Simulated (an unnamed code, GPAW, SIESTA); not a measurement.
## One structure in several programs: Zn2SeS (P1, 4 atoms in the cell)

Band-structure calculation.

```xyz
4
Lattice="3.9093 0.0000 0.0000 0.0000 3.9093 0.0000 0.0000 0.0000 5.5221" Properties=species:S:1:pos:R:3 pbc="T T T"
Zn     1.9962    -0.0442     4.1764
Zn    -0.0238     1.9900     1.2976
Se     0.0003    -0.0080     2.7704
S      1.9366     1.9715     0.0387
```

Shared settings, as the unnamed code writes them: kpoints.mp_grid.grid = 5 5 4; scf.occupations.method = fixed. Potentials and cutoffs stand in the table.

```json
[
 {"code": "SIESTA", "model": "GGA PBEsol, numerical atomic orbitals TZP, PseudoDojo PBEsol standard norm-conserving potentials (rewritten from UPF to PSML)", "gap along the path (eV)": "1.71", "smallest direct gap (eV)": "1.71", "cutoff": "grid 400 Ry"},
 {"code": "GPAW", "model": "PBEsol, GPAW PAW datasets PBEsol (made by gpaw-setup)", "gap along the path (eV)": "1.47", "smallest direct gap (eV)": "1.47", "cutoff": "800 eV"},
 {"code": "unnamed code", "model": "PBEsol, PAW files made with PBE", "gap along the path (eV)": "1.47", "smallest direct gap (eV)": "1.47", "cutoff": "default"}
]
```

The spread over the programs that give each value: gap along the path within 0.24 eV; smallest direct gap within 0.24 eV.

SIESTA uses small atom-centred bases, whose incompleteness enters pressures, forces and empty levels differently from a plane-wave cutoff.

In the gap along the path, SIESTA stands apart from the plane-wave programs.

The starting cell comes from a database of computed structures (which also holds hypothetical and non-ambient phases and stackings), without a prior relaxation at this level. Its atoms were displaced at random from the sites of space group no. 115.

Left out of this page: CP2K (unsound by tests on forces, stress, charge or solver warnings).

Keys are those of the unnamed code.
